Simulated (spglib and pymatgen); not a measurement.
Cr$_{2}$(NiB$_{2}$)$_{3}$: orthorhombic, a = 2.9421 Å, b = 2.9586 Å, c = 20.1290 Å, α = 90.00°, β = 90.00°, γ = 90.00°.

Problem. Compute d for (-1 3 1) and (0 -1 3) and their interplanar angle.

Solution. d(-1 3 1) = 0.934 Å, d(0 -1 3) = 2.707 Å, angle between normals 148.0°; both lie in the zone [10 3 1].

Problem. Compute d for (2 -1 3) and (2 -1 0) and their interplanar angle.

Solution. d(2 -1 3) = 1.293 Å, d(2 -1 0) = 1.317 Å, angle between normals 11.1°; both lie in the zone [120].

Problem. Compute d for (122) and (3 -2 -1) and their interplanar angle.

Solution. d(122) = 1.310 Å, d(3 -2 -1) = 0.817 Å, angle between normals 97.1°; both lie in the zone [2 7 -8].

Coordinates from mp-1226092 of the Materials Project (computed, not measured). (spglib and pymatgen; tolerance 0.01 Å.)
